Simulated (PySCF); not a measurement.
Computed IR spectrum (relative IR intensity) of a molecule C₄H₇FO. Geometry: PBE-D3(BJ)/def2-SVP. The values are those of a single conformer. Level of theory: PBE-D3(BJ)/def2-SVP run with PySCF 2.14.0. Frequencies are harmonic and unscaled.

| ν (cm⁻¹) | relative intensity |
|---|---|
| 267 | 98 |
| 320 | 23 |
| 419 | 3.9 |
| 423 | 16 |
| 789 | 3.3 |
| 943 | 6.5 |
| 986 | 10 |
| 1031 | 100 |
| 1045 | 15 |
| 1083 | 3.0 |
| 1144 | 4.0 |
| 1163 | 56 |
| 1169 | 7.0 |
| 1201 | 58 |
| 1218 | 53 |
| 1235 | 15 |
| 1284 | 52 |
| 1346 | 43 |
| 1377 | 6.5 |
| 1381 | 11 |
| 2920 | 52 |
| 2980 | 41 |
| 3000 | 20 |
| 3009 | 4.2 |
| 3076 | 20 |
| 3082 | 16 |
| 3704 | 25 |

**Question.** Which structure fits?
A. O[C@H]1C[C@@H](F)C1
B. C[C@]1(F)C[C@H]1O
C. COC1(F)CC1
D. CC(=O)[C@H](C)F

**Answer.** A, O[C@H]1C[C@@H](F)C1
